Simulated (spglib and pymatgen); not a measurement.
The cell below is in an arbitrary setting: basis, origin, orientation and order of atoms are not standard.

```
CELL_PARAMETERS angstrom
     -2.94379     0.00000    11.08210
     20.48450     0.00000   -11.08210
      8.77036     2.93990     0.00000
ATOMIC_POSITIONS crystal
  Na 0.68825 0.14759 0.83162
  Na 0.64505 0.60439 0.91802
  Na 0.10025 0.02759 0.91802
  Na 0.14345 0.57079 0.83162
  O  0.16365 0.26739 0.34082
  O  0.42265 0.97999 0.61322
  O  0.16105 0.21839 0.13642
  O  0.62745 0.95679 0.61322
  O  0.65565 0.59419 0.67962
  O  0.13285 0.58099 0.07002
  O  0.83925 0.87069 0.58642
  O  0.65695 0.42109 0.22622
  O  0.55085 0.08229 0.16322
  O  0.32805 0.27619 0.67962
  O  0.87125 0.70709 0.08822
  O  0.70385 0.75469 0.08822
  O  0.13155 0.75409 0.52342
  O  0.62485 0.90779 0.40882
  O  0.78015 0.90269 0.22622
  O  0.15885 0.94179 0.34082
  O  0.08465 0.42049 0.66142
  O  0.62965 0.23339 0.40882
  O  0.94925 0.30449 0.16322
  O  0.46045 0.89899 0.07002
  O  0.00835 0.27249 0.52342
  O  0.91725 0.46809 0.66142
  O  0.36585 0.19519 0.13642
  O  0.23765 0.09289 0.58642
  Te 0.48605 0.27809 0.80562
  Te 0.81685 0.07389 0.71622
  Te 0.97165 0.10129 0.03342
  Te 0.65825 0.41529 0.03342
  Te 0.41685 0.70889 0.94402
  Te 0.13025 0.75989 0.71622
  Te 0.30245 0.89709 0.94402
  Te 0.37165 0.46629 0.80562
  W  0.98425 0.92759 0.69482
  W  0.80425 0.24759 0.05482
```

Question: Find the space group, the conventional cell and the occupied Wyckoff positions.

Answer: Monoclinic, point group 2/m, Pearson symbol mS76; the primitive cell holds 38 atoms. Sites, in one of the equivalent choices of origin:

Space group C2/c (No. 15); a = 17.5407 Å, b = 5.8798 Å, c = 11.4664 Å, α = 90.00°, β = 104.88°, γ = 90.00°

```
atom  site  symmetry       x       y       z
----  ----  --------  ------  ------  ------
Na      8f         1  0.2884  0.2716  0.2340
Te      8f         1  0.0941  0.2154  0.0987
Te      8f         1  0.1570  0.3293  0.4363
W       4e         2  0.0000  0.6600  0.2500
O       8f         1  0.3889  0.1058  0.1619
O       8f         1  0.2408  0.0743  0.5708
O       8f         1  0.1628  0.4830  0.0896
O       8f         1  0.1590  0.1524  0.2548
O       8f         1  0.0116  0.3808  0.1360
O       8f         1  0.0238  0.1433  0.6425
```

The structure is the DFT-relaxed one (GGA, GGA+U or r2SCAN) of Materials Project entry mp-541917. (spglib and pymatgen; tolerance 0.01 Å.)
